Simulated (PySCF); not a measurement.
Gas-phase reaction: SiO₂ + 2 (CH₃)₂SiH₂ + C₄H₁₀ (n-butane) = 2 (CH₃)₃SiOH + (CH₃)₂Si

Computed with PySCF (xtb for GFN2) and rigid-rotor harmonic-oscillator thermochemistry at 1 bar. S°(298 K) at PBE0/def2-TZVP differs from the NASA 1993 table for C₄H₁₀ (n-butane) (-9 J/mol/K); whether the harmonic model or the table's entry is off was not settled. † marks an energy on the PBE0/def2-TZVP geometry and frequencies; other levels use their own. MP2 and CCSD(T) freeze the core. 6-31G* has spherical d functions here. All species are closed-shell singlets. No R ln 2 is added for the mirror-image form of (CH₃)₂Si. (CH₃)₂Si: computed as isolated molecules; such fragments, hydroxides, amides, oligomers or adducts are transient or little studied in the gas. MP2 isn't extrapolated to the basis-set limit; its ΔH°(298 K) is -184.1 kJ in def2-SVP and -223.2 kJ in def2-TZVPP. CCSD(T) isn't extrapolated to the basis-set limit. The harmonic model lacks anharmonicity and excited electronic states, which grow with temperature; levels with a mode under 35 cm⁻¹ are left out. Internal rotation in (CH₃)₂SiH₂, C₄H₁₀ (n-butane), (CH₃)₃SiOH, (CH₃)₂Si is treated as a harmonic vibration of one conformer, which makes the entropy rough. Warning, large T1 diagnostic: SiO₂ (CCSD(T)/def2-SVP†).

```csv
level,"ΔE electronic, kJ","ΔH°(298 K), kJ","ΔS°(298 K), J/K","ΔG°(1000 K), kJ"
CCSD(T)/def2-SVP†,-206,-199,-86,-131
GFN2-xTB,260,273,-62,320
HF/6-31G*,-252,-246,-83,-182
HF/def2-TZVP†,-265,-257,-86,-190
MP2/def2-TZVPP†,-231,-223,-86,-156
PBE/def2-TZVP†,-215,-207,-86,-140
PBE0/def2-TZVP,-253,-246,-86,-178
LDA/def2-TZVP†,-268,-261,-86,-193
ωB97M-V/def2-TZVP†,-269,-262,-86,-194
ωB97X-V/def2-TZVP†,-252,-245,-86,-177
```
ΔH° is lowest at ωB97M-V/def2-TZVP† and highest at GFN2-xTB. No reference value is set beside these.
